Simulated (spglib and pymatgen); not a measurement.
Film: NdInRh, P-62m (No. 189), a = b = 7.5809 Å, c = 4.0552 Å, α = β = 90.00°, γ = 120.00°.

Substrate: GaAs, F-43m (No. 216), a = b = c = 5.7502 Å, α = β = γ = 90.00°; face (001).

### Question
How well do low-index faces of NdInRh match GaAs (001)? Give a small common cell within about 3 % in length and 1 % in angle.

### Answer
This is not unique; one that fits is lattice matching after Zur and McGill, cells up to 250 Å², about 3 % in length and 1 % in angle, strain as put on the film; geometry alone, chemistry at the interface ignored.

```tsv
film face	film meshes	substrate meshes	area (Å²)	side 1 (Å)	side 2 (Å)	angle (°)	strain 1 (%)	strain 2 (%)
(001)	5	15	248.0	12.86	20.33	71.6	-2.1	+1.4
(100)	6	11	181.9	4.07	44.73	90.0	+0.3	-1.7
(110)	4	13	214.9	4.07	52.86	90.0	+0.3	+0.6
(101)	none	–	–	–	–	–	–	–
```

GaAs: Structure: Materials Project mp-2534, relaxed with DFT.

Structure: Materials Project mp-31330, relaxed with DFT. Analysis: spglib and pymatgen, 0.01 Å.
